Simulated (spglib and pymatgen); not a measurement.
## Mg2SiNi3 structure problem

```
Mg2SiNi3
1.0
    2.47435     1.42856     3.65502
   -2.47435     1.42856     3.65502
    0.00000    -2.85713     3.65502
Mg Si Ni
2 1 3
Direct
  0.12531   0.12531   0.12531
  0.87469   0.87469   0.87469
  0.50000   0.50000   0.50000
  0.50000   0.50000   0.00000
  0.00000   0.50000   0.50000
  0.50000   0.00000   0.50000
```

Task: Compute the reciprocal basis b1, b2, b3 (a_i·b_j = 2π δ_ij).

Result: rows in 1/Å:
```
 1.2697   0.7330   0.5730
-1.2697   0.7330   0.5730
 0.0000  -1.4661   0.5730
```

Zone volume 3.200 Å⁻³.

Task: Reduce the Γ-centred 6×6×6 Monkhorst–Pack mesh by symmetry and time reversal: how many points are left?

Result: 32 of 216.

Task: Give a standard band path and its points in this reciprocal basis.

Result: Several could match; the one computed here: the path of Hinuma et al. (seekpath, lattice type hR1): Γ–T, T–H_2, H_0–L, L–Γ, Γ–S_0, S_2–F, F–Γ.

```csv
point,k1,k2,k3
Γ,0.0000,0.0000,0.0000
T,0.5000,0.5000,0.5000
H_2,0.7315,0.2685,0.5000
H_0,0.5000,-0.2685,0.2685
L,0.5000,0.0000,0.0000
S_0,0.3843,-0.3843,0.0000
S_2,0.6157,0.0000,0.3843
F,0.5000,0.0000,0.5000
```

Coordinates from mp-15779 of the Materials Project (computed, not measured). By spglib and pymatgen, symprec 0.01 Å.
